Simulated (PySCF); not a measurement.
Gas-phase reaction: Br2 + 2 SiH3 → 2 SiH3Br

Energies from PySCF (xtb for GFN2), thermal terms from the rigid-rotor harmonic-oscillator model, ideal gas at 1 bar. 'Table' is the NASA 1993 thermochemical table (part measured, part estimated). After a fit of one offset per element over all species, the range-separated, M06-2X, PBE0/def2-QZVP and CCSD(T)/def2-TZVPP enthalpies, where run, lie to one side of the table for SiH3 (-20 kJ/mol): a fault of the table's entry, another state or a shared error of the levels is possible; this was not checked at source. † marks an energy on the PBE0/def2-TZVP geometry and frequencies; other levels use their own. MP2 and CCSD(T) freeze the core. 6-31G* has spherical d functions here. Open shells (unrestricted): SiH3 (multiplicity 2); the rest are closed-shell singlets. GFN2 has no spin-polarisation term. Br: all electrons, no relativistic terms. For this reaction the table lies outside the span of B3LYP, CCSD(T), M06-2X, MP2, PBE0, r2SCAN, ωB97M-V, ωB97X-V in their largest bases here; which side is off was not settled. MP2 isn't extrapolated to the basis-set limit. CCSD(T) isn't extrapolated to the basis-set limit. The table's entry may be an old estimate for SiH3, SiH3Br (not checked at source).

```tsv
level	ΔH°(298 K), kJ
table	-606.1
CCSD(T)/def2-TZVPP†	___
GFN2-xTB	-597.4
HF/6-31G*	-518.9
HF/def2-TZVP†	-519.6
M06-2X/def2-TZVP†	-576.3
MP2/def2-TZVPP†	___
PBE/def2-SVP	___
PBE0/def2-SVP†	-556.6
ωB97M-V/def2-TZVP†	___
```

Fill in the missing entries.


- CCSD(T)/def2-TZVPP†, ΔH°(298 K), kJ: -577.8
- MP2/def2-TZVPP†, ΔH°(298 K), kJ: -600.3
- PBE/def2-SVP, ΔH°(298 K), kJ: -537.6
- ωB97M-V/def2-TZVP†, ΔH°(298 K), kJ: -593.2
